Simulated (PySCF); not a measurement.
Gas-phase reaction: GeHCl3 + 3 HCl → GeH4 + 6 Cl

Computed with PySCF and rigid-rotor harmonic-oscillator thermochemistry at 1 bar. † marks an energy on the PBE0/def2-TZVP geometry and frequencies; other levels use their own. CCSD(T) freezes the core. 6-31G* has spherical d functions here. Open shells (unrestricted): Cl (multiplicity 2); the rest are closed-shell singlets. Spin-orbit splitting is ignored; it lowers the true energy and changes the entropy of Cl. B3LYP is the form with VWN-RPA correlation. Ge: all electrons, no relativistic terms. CCSD(T) isn't extrapolated to the basis-set limit.

```
level                ΔH°(298 K), kJ
-------------------  --------------
B3LYP/def2-TZVP†               1375
CCSD(T)/def2-SVP†               [?]
CCSD(T)/def2-TZVPP†            1406
HF/6-31G*                       894
PBE/def2-SVP                    [?]
r2SCAN/def2-TZVP†               [?]
ωB97M-V/def2-TZVP†              [?]
ωB97X-V/def2-TZVP†             1450
```

Question: What belongs in the gaps?

Answer: 
- CCSD(T)/def2-SVP†, ΔH°(298 K), kJ: 1288
- PBE/def2-SVP, ΔH°(298 K), kJ: 1467
- r2SCAN/def2-TZVP†, ΔH°(298 K), kJ: 1466
- ωB97M-V/def2-TZVP†, ΔH°(298 K), kJ: 1471
